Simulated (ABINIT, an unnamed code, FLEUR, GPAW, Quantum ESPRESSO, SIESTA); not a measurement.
**One structure in several programs: SnPt (P1, 4 atoms in the cell)**

Self-consistent single point.

```
SnPt
1.0
    4.14407     0.00000     0.00000
   -2.07204     3.58887     0.00000
    0.00000     0.00000     5.47558
Sn Pt
2 2
Cartesian
  2.04303   1.17629   4.07460
 -0.02728   2.43620   1.37612
  0.00713  -0.04605   2.72191
  0.04914   0.02243   0.04074
```

All programs got the same cell, k-point mesh and kind of occupations (in the unnamed code's words: kpoints.mp_grid.grid = 5 5 4; scf.occupations.method = fermi_dirac; scf.occupations.width = 0.1 eV); potentials, basis and cutoffs are each program's usual ones.

| code | model | pressure (GPa) | largest force (eV/Å) | k-points | cutoff |
|---|---|---|---|---|---|
| unnamed code | LDA (PW92), PAW files made with PBE | -4.71 | 0.838 | 51 | default |
| GPAW | LDA (Perdew-Wang 92), GPAW PAW datasets LDA (gpaw-data 1.0.1) | -5.24 | 0.811 | 51 | 600 eV |
| Quantum ESPRESSO | LDA (PZ), GBRV 1.5 ultrasoft (LDA) pseudopotentials | -5.17 | 0.843 | 51 | 40 Ry |
| FLEUR | LDA (Perdew-Zunger), all-electron FLAPW (FLEUR), scalar-relativistic valence | – | 0.854 | 51 | Kmax 4.4 1/bohr |
| ABINIT | LDA (PW92), norm-conserving pseudopotentials (PseudoDojo nc-sr-04 LDA standard) | -4.52 | 0.843 | 51 | 42 Ha |
| SIESTA | LDA PW92, numerical atomic orbitals TZP, PseudoDojo LDA standard norm-conserving potentials (rewritten from UPF to PSML) | -3.01 | 0.992 | 53 | grid 400 Ry |

Size of the force on each atom (eV/Å): Sizes of forces hide their directions.

| code | Sn1 | Sn2 | Pt3 | Pt4 |
|---|---|---|---|---|
| unnamed code | 0.407 | 0.613 | 0.715 | 0.838 |
| GPAW | 0.396 | 0.596 | 0.693 | 0.811 |
| Quantum ESPRESSO | 0.411 | 0.620 | 0.718 | 0.843 |
| FLEUR | 0.416 | 0.627 | 0.728 | 0.854 |
| ABINIT | 0.414 | 0.623 | 0.717 | 0.843 |
| SIESTA | 0.481 | 0.735 | 0.850 | 0.992 |

A dash marks a value that a program does not give, or that is left out as unsure.

The spread over the programs that give each value: pressure within 2.23 GPa; largest force within 0.181 eV/Å.

The starting cell comes from a database of computed structures (which also holds hypothetical and non-ambient phases and stackings), without a prior relaxation at this level. Its atoms were displaced at random from the sites of space group no. 194. On the unnamed code's run: Spin-orbit coupling is off. Spin polarisation is off. In the base run, with a pressure of about -5 GPa the cell is away from its equilibrium volume at this level.

**Question.** Why do the programs differ, and what cannot be compared?

**Answer.** Differences of this kind can come from the potentials, where these differ, and from what each basis and cutoff leave unconverged. The valence holds different numbers of electrons (unnamed code 64, GPAW 60, Quantum ESPRESSO 60, FLEUR 60, ABINIT 64, SIESTA 64). The zero of total energies and Fermi levels follows the potentials and each program's conventions, so they are not compared here. SIESTA uses small atom-centred bases, whose incompleteness enters pressures, forces and empty levels differently from a plane-wave cutoff. FLEUR treats all electrons, but the usual bases taken here (sphere radii, linearisation, local orbitals, empty states) were not tested for convergence, so the values are no reference for the others. The unnamed code's pressure is given at a fixed set of plane waves, as the other plane-wave codes print theirs. The same LDA comes in different parametrisations, which differ slightly. The programs reduce the same mesh by symmetry to different extents, which changes the work and not the result. In the pressure, SIESTA (by 1.93) lies more than 1 GPa from the median of the plane-wave programs. In the force vectors, SIESTA (by 0.153) lies more than 0.08 eV/Å from the median of the plane-wave programs.

Left out of this page: Elk (not drawn, or without a comparable value).

Keys are those of the unnamed code.
